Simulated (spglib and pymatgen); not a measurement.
```cif
data_Br6Tm2
_chemical_formula_sum 'Tm2 Br6'
_space_group_name_H-M_alt 'P 1'
_space_group_IT_number 1
_cell_length_a 9.97638
_cell_length_b 9.97638
_cell_length_c 3.67143
_cell_angle_alpha 90.000
_cell_angle_beta 90.000
_cell_angle_gamma 120.000
loop_
_space_group_symop_operation_xyz
  'x, y, z'
loop_
_atom_site_label
_atom_site_type_symbol
_atom_site_fract_x
_atom_site_fract_y
_atom_site_fract_z
_atom_site_occupancy
Tm1 Tm 0.33333 0.66667 0.75000 1
Tm2 Tm 0.66667 0.33333 0.25000 1
Br1 Br 0.21284 0.42569 0.25000 1
Br2 Br 0.78716 0.57431 0.75000 1
Br3 Br 0.78716 0.21284 0.75000 1
Br4 Br 0.21284 0.78716 0.25000 1
Br5 Br 0.57431 0.78716 0.25000 1
Br6 Br 0.42569 0.21284 0.75000 1
```

Problem. Reduce this cell to its standard setting and name the space group.

Solution. Hexagonal, point group 6/mmm, Pearson symbol hP8; the primitive cell holds 8 atoms. Sites, in one of the equivalent choices of origin:

Space group P6₃/mmc (No. 194); a = b = 9.976 Å, c = 3.671 Å, α = β = 90.00°, γ = 120.00°

```json
[
 {"atom": "Tm", "site": "2d", "symmetry": "-6m2", "x": "0.6667", "y": "0.3333", "z": "0.2500"},
 {"atom": "Br", "site": "6h", "symmetry": "mm2", "x": "0.2128", "y": "0.4257", "z": "0.2500"}
]
```

The structure is the DFT-relaxed one (GGA, GGA+U or r2SCAN) of Materials Project entry mp-865301. By spglib and pymatgen, symprec 0.01 Å.
